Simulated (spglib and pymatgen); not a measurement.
## SnH$_{8}$(NF$_{3}$)$_{2}$ in P-3m1

Space group P-3m1 (No. 164); a = 6.2864 Å, b = 6.2864 Å, c = 4.8407 Å, α = 90.00°, β = 90.00°, γ = 120.00°

| atom | site | symmetry | x | y | z |
|---|---|---|---|---|---|
| Sn | 1a | -3m. | 0.0000 | 0.0000 | 0.0000 |
| H | 2d | 3m. | 0.6667 | 0.3333 | 0.1532 |
| H | 6i | .m. | 0.4893 | 0.2447 | 0.4425 |
| N | 2d | 3m. | 0.6667 | 0.3333 | 0.3651 |
| F | 6i | .m. | 0.1525 | 0.3050 | 0.2327 |

Question: Decompose the zone-centre vibrations into irreducible representations and say which are IR or Raman active.

Answer: Point group -3m, 17 atoms in the primitive cell, 51 modes. Γ = 6A1g + 2A2g + 8Eg + 2A1u + 7A2u + 9Eu. Acoustic: A2u + Eu. IR active: 6A2u + 8Eu. Raman active: 6A1g + 8Eg. Silent: 2A2g + 2A1u. (Labels as in phonopy's character tables, standard setting.)…

Structure: Materials Project mp-24113, relaxed with DFT. By spglib and pymatgen, symprec 0.01 Å.
